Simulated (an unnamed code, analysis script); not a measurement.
# Sr2NiWO6: magnetic anisotropy by several levels, part 2 of 3

Which way do the moments of Sr2NiWO6 point, and how firm is the answer?

unnamed code; PBE with U = 6 eV on Ni d, PAW set soft_2.

So far. Step 2 (Two spin channels first): The run ends ferromagnetic, with a net moment of 2 μB a cell. With one Ni atom carrying the moment, parallel order of its images is forced by the cell, not found.

### Step 3. Moments along [001], mesh 3×3×3

Level of this step: unnamed-code DFT on spinors with self-consistent spin-orbit coupling, moments typed along an axis; PBE+U, PAW default (unnamed code).

Spin–orbit coupling ties the moments to the lattice. One self-consistent run is made for each direction, alike in all else, and the energies are subtracted.

Contents of input.yaml:

```yaml
crystal:
  lattice:
    - [-2.77855, 2.77855, 3.95655]
    - [2.77855, -2.77855, 3.95655]
    - [2.77855, 2.77855, -3.95655]
  atoms:
    - { symbol: Sr, position: [0.75, 0.25, 0.5] }
    - { symbol: Sr, position: [0.25, 0.75, 0.5] }
    - { symbol: Ni, position: [0.0, 0.0, 0.0], spin: 1.71, spin_axis: [0.0, 0.0, 1.0] }
    - { symbol: W, position: [0.5, 0.5, 0.0] }
    - { symbol: O, position: [0.227, 0.289, 0.516] }
    - { symbol: O, position: [0.289, 0.773, 0.062] }
    - { symbol: O, position: [0.773, 0.711, 0.484] }
    - { symbol: O, position: [0.711, 0.227, 0.938] }
    - { symbol: O, position: [0.255, 0.255, 0.0] }
    - { symbol: O, position: [0.745, 0.745, 0.0] }
kpoints:
  mp_grid: { grid: [3, 3, 3] }
hamiltonian:
  xc: pbe
  hubbard: { sites: [{ species: Ni, l: d, u_eff: 6.0 }] }
scf:
  occupations: { method: fermi_dirac, width: 0.05 }
  max_iter: 120
  convergence: { dr2_threshold: 1.0e-08 }
basis:
  ecutwfc: 420.0
magnetization:
  noncollinear: true
  spin_orbit: true
output:
  hubbard: { sites: [{ species: Ni, l: d }, { species: W, l: d }] }
  write_density: true
  write_potential: true
  elf: true
  volumetric_format: npy
checkpoint:
  read: start
  write: ck
  compress: false
  write_wavefunctions: false
  write_every: 100000
```

Run with:

```sh
$ dft run input.yaml --threads 1 --pin off --max-ram 2560MiB --backend cpu --events-out ev --progress --plain --runs-dir out
```

Numbers of over 12 decimals in the logs are rounded to 6 here.

What it wrote:

```text
Warning: checkpoint.read: spin treatment differs: saved collinear, current noncollinear; the saved charge density seeds this run and the saved magnetisation is carried along the axis that this deck's starting moments share; the saved density holds an absolute magnetisation of 2.1e0 μB; saved orbitals are not carried; the saved PAW projector densities are carried along that axis; the saved DFT+U occupations are carried along that axis
[...]
Crystal: 10 atoms, lattice volume = 122.184 Å³
Basis set: ecut = 420 eV, 2421 PW (Γ)
Bands: 108, of which v1, the nominal top of the filled ones, is band 88 counted from 1 (87 counted from 0)
Symmetry: 8 space group operations
[...]
k-points: 6 of 27
Projection manifold: j_resolved (fully-relativistic pseudo-atomic orbitals)
[...]
SCF iter   1: F=—  HF=-26750.879940 eV  |F-HF|=—  |Δ(HF+E_count)|=         —  Δρ=1.95e-3  dr2=2.82e-3  dr2_m=2.52e-4  ethr=5.93e-6  |M|=2.00e0 ∫|m|=2.05e0 μB  |m|>n=0.0e0 m-floor=0.0e0 τ_xc=0.0e0 mc-row=0.0e0  β_m=0.30  ⟨swp⟩=3.5  Hψ=5115  notcnv=0
[...]
spin=Noncollinear: Resta preconditioning applied to the charge; magnetization (m_x, m_y, m_z) channels mix plain (no charge-response kernel on spin).
SCF iter   2: F=—  HF=-26750.876202 eV  |F-HF|=—  |Δ(HF+E_count)|=   3.74e-3  Δρ=1.48e-3  dr2=5.43e-4  dr2_m=2.05e-4  ethr=3.20e-6  |M|=2.00e0 ∫|m|=2.05e0 μB  |m|>n=0.0e0 m-floor=0.0e0 τ_xc=7.0e-4 mc-row=0.0e0  β_m=0.60  ⟨swp⟩=2.0  Hψ=1221  notcnv=0
[...]
SCF iter  12: F=-26750.881097 eV  HF=-26750.881097 eV  |F-HF|=9.35e-10  |Δ(HF+E_count)|=   1.02e-7  Δρ=1.23e-6  dr2=1.39e-9  dr2_m=2.41e-10  ethr=1.14e-11  |M|=1.99e0 ∫|m|=2.05e0 μB  |m|>n=0.0e0 m-floor=0.0e0 τ_xc=7.2e-3 mc-row=0.0e0  ⟨swp⟩=2.8  Hψ=1794  notcnv=0
SCF 1 converged in 12 iterations: F = -26750.881097 eV  dr2 = 1.39e-9
[...]
SCF converged after 12 iterations
Magnetization: |M| = 1.9913 μB,  M = (+0.0000, +0.0000, +1.9913) μB
Absolute magnetization: 2.0494 μB (∫|m|, with the PAW one-centre terms)
  site 0: m = (-0.0000, -0.0000, -0.0008) μB, |m| = 0.0008 μB  (R = 1.08 Å)
  site 1: m = (-0.0000, -0.0000, -0.0008) μB, |m| = 0.0008 μB  (R = 1.08 Å)
  site 2: m = (+0.0000, -0.0000, +1.6992) μB, |m| = 1.6992 μB  (R = 0.83 Å)
  site 3: m = (+0.0000, +0.0000, +0.0212) μB, |m| = 0.0212 μB  (R = 0.79 Å)
  site 4: m = (-0.0000, +0.0000, +0.0327) μB, |m| = 0.0327 μB  (R = 0.79 Å)
  site 5: m = (-0.0000, +0.0000, +0.0327) μB, |m| = 0.0327 μB  (R = 0.79 Å)
  site 6: m = (-0.0000, +0.0000, +0.0327) μB, |m| = 0.0327 μB  (R = 0.79 Å)
  site 7: m = (-0.0000, +0.0000, +0.0327) μB, |m| = 0.0327 μB  (R = 0.79 Å)
  site 8: m = (+0.0000, -0.0000, +0.0320) μB, |m| = 0.0320 μB  (R = 0.80 Å)
  site 9: m = (+0.0000, -0.0000, +0.0320) μB, |m| = 0.0320 μB  (R = 0.80 Å)
Free energy (F): -26750.881097 eV
[...]
Internal energy: -26750.881097 eV  (E = F + TS)
E sigma→0 (E₀):  -26750.881097 eV
Fermi energy:    11.860963 eV
[...]
--- Hubbard shell moments (per corrected site; Tr N, ν in electrons; μ in μ_B) ---
  shell 0: Tr N=8.2267  μ_S=(+0.0000, -0.0000, +1.7180)  μ_L=(-0.0000, -0.0000, +0.1577)  μ=(-0.0000, -0.0000, +1.8757)  ν=0.0758 along (+0.000, +0.000, +1.000)
--- Band table (eV; the first three rows and the last of 6) ---
  k-point 0: bands = [... 84 lower, 10.1426, 10.1554, 10.1837, 10.1968, 13.4099, 13.4133, 13.4810, 13.5282, ... 16 higher]
  k-point 1: bands = [... 84 lower, 9.8397, 9.9251, 10.1222, 10.1590, 13.3730, 13.4358, 13.8995, 13.9525, ... 16 higher]
  k-point 2: bands = [... 84 lower, 9.8460, 9.8860, 10.2543, 10.3582, 13.4712, 13.4934, 13.6224, 13.6345, ... 16 higher]
  k-point 5: bands = [... 84 lower, 9.7909, 9.8124, 9.8183, 10.1801, 13.5838, 13.5915, 13.8596, 13.8950, ... 16 higher]
Occupation matrices written to <dir>
--- Occupation matrices: 2 shells (run DFT+U table (all-electron-ortho-atomic); ε = 3.62e-3) ---
  Ni2 d_3D: site group C4h (4/m)
  Ni2 d_3D spinor Tr n = 8.2267  λ = 0.134 0.138 0.993 0.993 0.993 0.994 0.994 0.996 0.996 0.996  [xy 0.94 (Eg 1.00) E3/2g(1.00) | z2 1.00 (Eg 1.00) E1/2g(1.00) | 8× xz 0.25 (T2g 0.75) E3/2g(0.63)]
  W3 d_5D: site group C4h (4/m)
  W3 d_5D spinor Tr n = 3.8604  λ = 0.364 0.366 0.373 0.374 0.378 0.379 0.400 0.403 0.411 0.412  [2× x2-y2 0.34 (T2g 0.98) E3/2g(1.00) | 2× z2 0.21 (T2g 0.61) E1/2g(0.50) | 2× xz 0.25 (T2g 0.75) E1/2g(0.50) | z2 0.57 (Eg 0.57) E1/2g(1.00) | xy 0.68 (Eg 0.61) E3/2g(1.00) | 2× z2 0.37 (Eg 0.75) E1/2g(0.50)]
  Tr n, λ and their labels are of the run-group-symmetrised matrices; stabiliser: 8 of 16 elements of G0×{1,Θ} (closed), max defect 3.3e-15 at τ = 7.7e-4
```

It took 49 s on 1 thread of Arm Neoverse V2, shared host; peak memory 0.9 GiB.

It ends ferromagnetic, with 1.70 μB on the largest site. The orbital moment of Ni no. 3 has a size of 0.16 μB.

Orbital moment of the d or f shell by atom:

```
atom  x (μB)  y (μB)  z (μB)   size
 Ni3   0.000   0.000   0.158  0.158
  W4   0.000   0.000  -0.001  0.001
```

### Step 4. Moments along [100], mesh 3×3×3

Changes to input.yaml since step 3:

```diff
@@ -8,3 +8,3 @@
     - { symbol: Sr, position: [0.25, 0.75, 0.5] }
-    - { symbol: Ni, position: [0.0, 0.0, 0.0], spin: 1.71, spin_axis: [0.0, 0.0, 1.0] }
+    - { symbol: Ni, position: [0.0, 0.0, 0.0], spin: 1.71, spin_axis: [1.0, 0.0, 0.0] }
     - { symbol: W, position: [0.5, 0.5, 0.0] }
@@ -32,6 +32,2 @@
   hubbard: { sites: [{ species: Ni, l: d }, { species: W, l: d }] }
-  write_density: true
-  write_potential: true
-  elf: true
-  volumetric_format: npy
 checkpoint:
```

What it wrote:

```text
[...]
Crystal: 10 atoms, lattice volume = 122.184 Å³
Basis set: ecut = 420 eV, 2421 PW (Γ)
Bands: 108, of which v1, the nominal top of the filled ones, is band 88 counted from 1 (87 counted from 0)
Symmetry: 2 space group operations + 2 with time reversal
[...]
k-points: 10 of 27 (time reversal used)
[...]
k-point 9: bands = [... 84 lower, 9.7906, 9.8083, 9.8173, 10.1779, 13.5790, 13.5964, 13.8707, 13.8831, ... 16 higher]
Occupation matrices written to <dir>
[...]
Ni2 d_3D: site group C4h (4/m)
  Ni2 d_3D spinor Tr n = 8.2267  λ = 0.134 0.139 0.993 0.993 0.993 0.994 0.994 0.996 0.996 0.996  [2× z2 0.50 (Eg 1.00) E1/2g(0.50) | 8× xz 0.25 (T2g 0.75) E3/2g(0.63)]
  W3 d_5D: site group C4h (4/m)
[...]
[key lines of the parts left out:]
SCF converged after 12 iterations
Magnetization: |M| = 1.9912 μB,  M = (+1.9912, +0.0014, -0.0000) μB
Free energy (F): -26750.881104 eV
Fermi energy:    11.861552 eV
```

Elapsed: 74 s, on 1 thread; peak memory 0.98 GiB.

It ends ferromagnetic, with 1.70 μB on the largest site. The orbital moment of Ni no. 3 has a size of 0.15 μB.

### Step 5. Moments along [110], mesh 3×3×3

Changes to input.yaml since step 4:

```diff
@@ -8,3 +8,3 @@
     - { symbol: Sr, position: [0.25, 0.75, 0.5] }
-    - { symbol: Ni, position: [0.0, 0.0, 0.0], spin: 1.71, spin_axis: [1.0, 0.0, 0.0] }
+    - { symbol: Ni, position: [0.0, 0.0, 0.0], spin: 1.71, spin_axis: [0.707107, 0.707107, 0.0] }
     - { symbol: W, position: [0.5, 0.5, 0.0] }
```

What it wrote:

```text
[...]
Crystal: 10 atoms, lattice volume = 122.184 Å³
Basis set: ecut = 420 eV, 2421 PW (Γ)
Bands: 108, of which v1, the nominal top of the filled ones, is band 88 counted from 1 (87 counted from 0)
Symmetry: 2 space group operations + 2 with time reversal
[...]
k-points: 10 of 27 (time reversal used)
[...]
k-point 2: bands = [... 84 lower, 9.8464, 9.8858, 10.2517, 10.3610, 13.4731, 13.4921, 13.6155, 13.6402, ... 16 higher]
  k-point 9: bands = [... 84 lower, 9.7913, 9.8079, 9.8178, 10.1781, 13.5804, 13.5949, 13.8728, 13.8809, ... 16 higher]
Occupation matrices written to <dir>
[...]
Ni2 d_3D: site group C4h (4/m)
[...]
W3 d_5D: site group C4h (4/m)
[...]
[key lines of the parts left out:]
SCF converged after 12 iterations
Magnetization: |M| = 1.9912 μB,  M = (+1.4070, +1.4090, +0.0000) μB
Free energy (F): -26750.881103 eV
Fermi energy:    11.861378 eV
```

Elapsed: 75 s, on 1 thread; peak memory 0.99 GiB.

It ends ferromagnetic, with 1.70 μB on the largest site. The orbital moment of Ni no. 3 has a size of 0.16 μB.

### Step 6. Moments along [001], mesh 4×4×4

The anisotropy is a small difference of large sums over k, so the mesh is changed to 4×4×4.

Changes to input.yaml since step 5:

```diff
@@ -8,3 +8,3 @@
     - { symbol: Sr, position: [0.25, 0.75, 0.5] }
-    - { symbol: Ni, position: [0.0, 0.0, 0.0], spin: 1.71, spin_axis: [0.707107, 0.707107, 0.0] }
+    - { symbol: Ni, position: [0.0, 0.0, 0.0], spin: 1.71, spin_axis: [0.0, 0.0, 1.0] }
     - { symbol: W, position: [0.5, 0.5, 0.0] }
@@ -17,3 +17,3 @@
 kpoints:
-  mp_grid: { grid: [3, 3, 3] }
+  mp_grid: { grid: [4, 4, 4] }
 hamiltonian:
```

What it wrote:

```text
[...]
Crystal: 10 atoms, lattice volume = 122.184 Å³
Basis set: ecut = 420 eV, 2421 PW (Γ)
Bands: 108, of which v1, the nominal top of the filled ones, is band 88 counted from 1 (87 counted from 0)
Symmetry: 8 space group operations
[...]
k-points: 14 of 64
Projection manifold: j_resolved (fully-relativistic pseudo-atomic orbitals)
[...]
k-point 2: bands = [... 84 lower, 9.7769, 9.7976, 10.1069, 10.1427, 13.3482, 13.4100, 14.0070, 14.1122, ... 16 higher]
  k-point 13: bands = [... 84 lower, 9.7490, 9.7948, 10.0409, 10.0605, 13.3250, 13.4472, 14.1159, 14.1503, ... 16 higher]
Occupation matrices written to <dir>
[...]
Ni2 d_3D: site group C4h (4/m)
[...]
W3 d_5D: site group C4h (4/m)
[...]
[key lines of the parts left out:]
SCF converged after 12 iterations
Magnetization: |M| = 1.9913 μB,  M = (-0.0000, -0.0000, +1.9913) μB
Free energy (F): -26750.889865 eV
Fermi energy:    11.941439 eV
```

Run time: 99 s. Hardware: 1 thread; peak memory 1.1 GiB.

It ends ferromagnetic, with 1.70 μB on the largest site. The orbital moment of Ni no. 3 has a size of 0.16 μB.

[end of part 2 of 3]

[Logs and program files are shortened in this print: banners, set-up blocks, solver, clock and traceback lines can be left out without a mark of their own.]

[Logs are printed without paths, hosts, clocks, repeated set-up lines and the standing remarks that a program may print on its own settings, such as how far it seeks lower states.]

[Hosts, paths, dates, database ids (printed as entryN), source tags and the programs' standing remarks are cut or masked in the printed files.]
